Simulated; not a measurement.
DFT, PBE, plane waves, the program's default PAW files: Al3Ir, long cell, atoms displaced (from the phase in space group 194, mp-2294) (Al24Ir8), 32 atoms. Basis and mesh were picked for this test and aren't claimed converged.

```yaml
cell: 4.27, 4.27, 30.96 Å; 90, 90, 120°
distance_to_the_nearest_atom: 2.41 to 2.61 Å
task: single point
k mesh: 6×6×1
hamiltonian.xc: pbe
kind_of_files: paw
scf.occupations.method: fermi_dirac
scf.occupations.width: 0.1 eV
output.forces: true
binding of workers (--pin): off
k-point pools (--kpoint-pools): 1
memory maximum (--max-ram): 8GiB
accuracy: medium (default)
basis.precision: auto (default)
basis.xc_grid: 2 (default)
scf.eigensolver.kind: auto (default)
scf.convergence.dr2_threshold: 4.88942e-07 (default)
scf.lower_state_search: light (default)
k-points after symmetry: 20
bands_at_the_start: 136
electrons: 208
plane waves at Γ: 9529
cutoff (eV): 420
FFT grid: 30×30×216
symmetry_operations: 1
```

Settings of this run: scf.mixing.algorithm = anderson, scf.mixing.preconditioner = auto, scf.mixing.ndim = 1, scf.algorithm = auto; 4 threads.

```tsv
iteration	dr2 (eV)	Hψ
1	2.00e-1	11347
2	2.79e-2	4516
3	1.26e-2	2601
4	5.91e-3	2601
5	2.96e-3	2601
6	1.55e-3	2601
7	8.41e-4	2601
8	4.70e-4	2601
9	2.70e-4	2601
10	1.57e-4	2601
11	9.13e-5	2605
12	5.36e-5	2608
13	3.16e-5	2601
14	1.87e-5	2601
15	1.11e-5	2601
16	6.62e-6	2601
17	3.95e-6	2609
18	2.36e-6	2601
19	1.41e-6	2601
20	8.41e-7	2601
21	5.04e-7	2601
22	3.03e-7	4829
```

It converged after 22 SCF iterations (all cycles of the run, searches included).

Problem. Which change of one setting makes this cycle converge in far fewer steps?

Solution. This is not unique; one that fits is scf.mixing.ndim = not set (9 SCF iterations (all cycles of the run, searches included)) or scf.mixing.ndim = 4 (9 SCF iterations (all cycles of the run, searches included)) or scf.mixing.ndim = 16 (9 SCF iterations (all cycles of the run, searches included)), all else kept. With more settings changed, the fewest of all runs of this system: scf.mixing.algorithm = auto (default), scf.mixing.preconditioner = ldos, scf.mixing.ndim = not set (7). The first change moves the result by: energy under 0.001 meV/atom, forces (largest component) 0.15 meV/Å. Counts are of single runs.

Keys are those of the program.
